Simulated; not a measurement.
A relaxation of cell and atoms of ZnS (F-43m, 2 atoms in the cell) with the program.

Method of the run: PBE (plane waves, PAW).

The change in words: atoms on their sites; relax: default → cell and atoms. Reference geometry:
```yaml
crystal:
  lattice:
    - [0.00000, 2.71853, 2.71853]
    - [2.71853, 0.00000, 2.71853]
    - [2.71853, 2.71853, 0.00000]
  atoms:
    - { symbol: Zn, position: [0.00531, 0.00531, 0.00531] }
    - { symbol: S, position: [0.25000, 0.25000, 0.25000] }
```

Reference input (self-consistent single point, DFT, PBE, plane waves, default PAW files): basis.ecutwfc = 420 eV; kpoints.mp_grid.grid = 8 8 8; hamiltonian.xc = pbe; hamiltonian.pseudopotentials = {kind: paw} (the program's default PAW files); scf.occupations.method = fermi_dirac; scf.occupations.width = 0.02 eV. This run's input differs from it in these lines:

```diff
@@ -6,3 +6,3 @@
   atoms:
-    - { symbol: Zn, position: [0.005309, 0.005309, 0.005309] }
+    - { symbol: Zn, position: [0.000000, 0.000000, 0.000000] }
     - { symbol: S, position: [0.250000, 0.250000, 0.250000] }
@@ -17,2 +17,4 @@
   occupations: { method: fermi_dirac, width: 0.02 eV }
+relax:
+  cell: {}
 output:
```

The program printed (abridged):

```
   [... SCF lines of the steps left out ...]
relax step   1: F+E_penalty+E_count = -4222.73402081 eV  Δ(F+E_penalty+E_count) = +0.000e0 eV  max|allowed force component| = 2.035e-16 eV/Å  Δτ_max = 0.0000 Å  P = +0.254 GPa  Ω = 40.182 Å³  (6 SCF iters, dr2 threshold 1.00e-7 eV, accepted)
relax step   2: F+E_penalty+E_count = -4222.73408152 eV  Δ(F+E_penalty+E_count) = -6.070e-5 eV  max|allowed force component| = 4.395e-17 eV/Å  Δτ_max = 0.0000 Å  P = +0.108 GPa  Ω = 40.265 Å³  energy of the carried Pulay correction = -3.382e-5 eV  [...]
relax step   3: F+E_penalty+E_count = -4222.73407760 eV  Δ(F+E_penalty+E_count) = +3.913e-6 eV  max|allowed force component| = 5.089e-17 eV/Å  Δτ_max = 0.0000 Å  P = +0.001 GPa  Ω = 40.328 Å³  energy of the carried Pulay correction = -5.900e-5 eV  [...]
relax step   4: F+E_penalty+E_count = -4222.73417296 eV  Δ(F+E_penalty+E_count) = -9.535e-5 eV  max|allowed force component| = 4.742e-17 eV/Å  Δτ_max = 0.0000 Å  P = -0.000 GPa  Ω = 40.328 Å³  stress off target by 7.95e-5 GPa  SCF on the basis [...]
basis re-selected at this cell: Δ(F+E_penalty+E_count) = -9.535e-5 eV, ΔP = -0.001 GPa vs the last step
the relaxation is at rest under the 24 symmetry operations that the run kept from its start: a minimum is not shown …
Stability not checked: this state was not tested for a lower state beside it, because too few of the mixer's solves of this state at the end of the SCF gave a …
Free energy (F): -4222.734173 eV
Internal energy: -4222.734173 eV  (E = F + TS)
   [... lines left out ...]
Fermi energy:    6.523868 eV
   [... lines left out ...]
  cell:  # Å, volume = 40.3276 Å³
    - [-6.321445928311092e-34, 2.72180746915761, 2.72180746915761]
    - [2.72180746915761, 2.6543703683865467e-33, 2.72180746915761]
    - [2.72180746915761, 2.72180746915761, 2.9298389189149644e-33]
  atoms:
    - { symbol: Zn, position: [-4.1990223649019885e-34, 3.0035186335942165e-34, 7.859330085449239e-34] }
    - { symbol: S, position: [0.24999999999999997, 0.24999999999999997, 0.24999999999999997] }
```

The run converged. 

Summary of the result:
- Free energy E − TS (on the zero of these files) = -4222.7342 eV
- Top of the valence band (on the code's own zero) = 5.51 eV
- Gap on the k-point mesh = 2.01 eV
- Pressure = 0.00 GPa
- Final cell = a = b = c = 3.8492 Å, α = β = γ = 60.00°
- Final volume per atom = 20.16 Å³
- Relaxation steps = 4

The starting cell has typed, rounded lattice constants, without a prior relaxation at this level. Its lattice was rescaled by up to half a per cent. The relaxation keeps the symmetry of its start, so its end need not be a minimum. The program's pressure includes its estimate of the finite-basis (Pulay) stress.

Keys are those of the program.
